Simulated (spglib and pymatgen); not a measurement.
# Ba₂YFe₃O₈ structure problem

Space group P4/mmm (No. 123); a = b = 3.9685 Å, c = 12.0930 Å, α = β = γ = 90.00°

| atom | site | symmetry | x | y | z |
|---|---|---|---|---|---|
| Ba | 2h | 4mm | 0.5000 | 0.5000 | 0.1624 |
| Y | 1d | 4/mmm | 0.5000 | 0.5000 | 0.5000 |
| Fe | 2g | 4mm | 0.0000 | 0.0000 | 0.3395 |
| Fe | 1a | 4/mmm | 0.0000 | 0.0000 | 0.0000 |
| O | 4i | 2mm. | 0.0000 | 0.5000 | 0.3837 |
| O | 2f | mmm. | 0.0000 | 0.5000 | 0.0000 |
| O | 2g | 4mm | 0.0000 | 0.0000 | 0.1846 |

Task: Treat the ions as point charges Ba +2, Y +3, Fe +3, O -2: what are the Madelung potentials and the lattice sum per formula unit?

Result: Ewald energy -413.43 eV per Ba2YFe3O8 (-39890 kJ/mol). Potentials: Ba (2h) -20.28 V, Y (1d) -26.45 V, Fe (2g) -32.01 V, Fe (1a) -39.94 V, O (4i) 25.40 V, O (2f) 17.28 V, O (2g) 20.54 V (zero of potential: the cell average). This is the point-charge term alone, without repulsion, polarisation or covalency.

Structure: Materials Project mp-558860, relaxed with DFT. By spglib and pymatgen, symprec 0.01 Å.
